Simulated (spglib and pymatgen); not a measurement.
AlAg2: one structure

Space group Cmcm (No. 63); a = 8.7106 Å, b = 4.9405 Å, c = 4.5849 Å, α = β = γ = 90.00°

```tsv
atom	site	symmetry	x	y	z
Al	4c	m2m	0.0000	0.1775	0.7500
Ag	8g	..m	0.1610	0.3147	0.2500
```

**Question.** List the strongest reflections for neutron radiation (λ = 1.5401 Å).

**Answer.** Simulated powder pattern, neutron, λ = 1.5401 Å (kinematic, ideal powder, no thermal factors, coherent scattering alone; the 30 strongest lines at most, above 1 %, up to 2θ = 90°):

```json
[
 {"2θ (°)": "20.37", "d (Å)": "4.355", "I/Imax (%)": "1.4", "hkl": "(200)"},
 {"2θ (°)": "28.43", "d (Å)": "3.135", "I/Imax (%)": "7.3", "hkl": "(111)"},
 {"2θ (°)": "35.83", "d (Å)": "2.503", "I/Imax (%)": "13", "hkl": "(310)"},
 {"2θ (°)": "36.33", "d (Å)": "2.470", "I/Imax (%)": "17", "hkl": "(020)"},
 {"2θ (°)": "39.26", "d (Å)": "2.292", "I/Imax (%)": "33", "hkl": "(002)"},
 {"2θ (°)": "41.03", "d (Å)": "2.197", "I/Imax (%)": "100", "hkl": "(311)"},
 {"2θ (°)": "41.42", "d (Å)": "2.178", "I/Imax (%)": "1.9", "hkl": "(400)"},
 {"2θ (°)": "41.48", "d (Å)": "2.175", "I/Imax (%)": "32", "hkl": "(021)"},
 {"2θ (°)": "54.19", "d (Å)": "1.691", "I/Imax (%)": "12", "hkl": "(312)"},
 {"2θ (°)": "54.55", "d (Å)": "1.680", "I/Imax (%)": "17", "hkl": "(022)"},
 {"2θ (°)": "56.25", "d (Å)": "1.634", "I/Imax (%)": "1.3", "hkl": "(420)"},
 {"2θ (°)": "58.38", "d (Å)": "1.579", "I/Imax (%)": "2.1", "hkl": "(402)"},
 {"2θ (°)": "60.06", "d (Å)": "1.539", "I/Imax (%)": "1.8", "hkl": "(421)"},
 {"2θ (°)": "64.07", "d (Å)": "1.452", "I/Imax (%)": "14", "hkl": "(600)"},
 {"2θ (°)": "64.66", "d (Å)": "1.440", "I/Imax (%)": "1.8", "hkl": "(113)"},
 {"2θ (°)": "65.04", "d (Å)": "1.432", "I/Imax (%)": "25", "hkl": "(330)"},
 {"2θ (°)": "68.55", "d (Å)": "1.367", "I/Imax (%)": "5.1", "hkl": "(331)"},
 {"2θ (°)": "70.74", "d (Å)": "1.330", "I/Imax (%)": "1.9", "hkl": "(422)"},
 {"2θ (°)": "71.25", "d (Å)": "1.322", "I/Imax (%)": "1.4", "hkl": "(132)"},
 {"2θ (°)": "72.36", "d (Å)": "1.304", "I/Imax (%)": "41", "hkl": "(313)"},
 {"2θ (°)": "72.67", "d (Å)": "1.300", "I/Imax (%)": "13", "hkl": "(023)"},
 {"2θ (°)": "75.94", "d (Å)": "1.252", "I/Imax (%)": "10", "hkl": "(620)"},
 {"2θ (°)": "77.78", "d (Å)": "1.227", "I/Imax (%)": "22", "hkl": "(602)"},
 {"2θ (°)": "78.68", "d (Å)": "1.215", "I/Imax (%)": "40", "hkl": "(332)"},
 {"2θ (°)": "79.25", "d (Å)": "1.207", "I/Imax (%)": "23", "hkl": "(621)"},
 {"2θ (°)": "80.43", "d (Å)": "1.193", "I/Imax (%)": "21", "hkl": "(041)"},
 {"2θ (°)": "82.58", "d (Å)": "1.167", "I/Imax (%)": "3.7", "hkl": "(711)"},
 {"2θ (°)": "84.42", "d (Å)": "1.146", "I/Imax (%)": "10", "hkl": "(004)"},
 {"2θ (°)": "87.26", "d (Å)": "1.116", "I/Imax (%)": "1.2", "hkl": "(423)"},
 {"2θ (°)": "89.01", "d (Å)": "1.099", "I/Imax (%)": "17", "hkl": "(622)"}
]
```

The structure is the DFT-relaxed one (GGA, GGA+U or r2SCAN) of Materials Project entry mp-985805. Worked out with spglib and pymatgen to 0.01 Å.
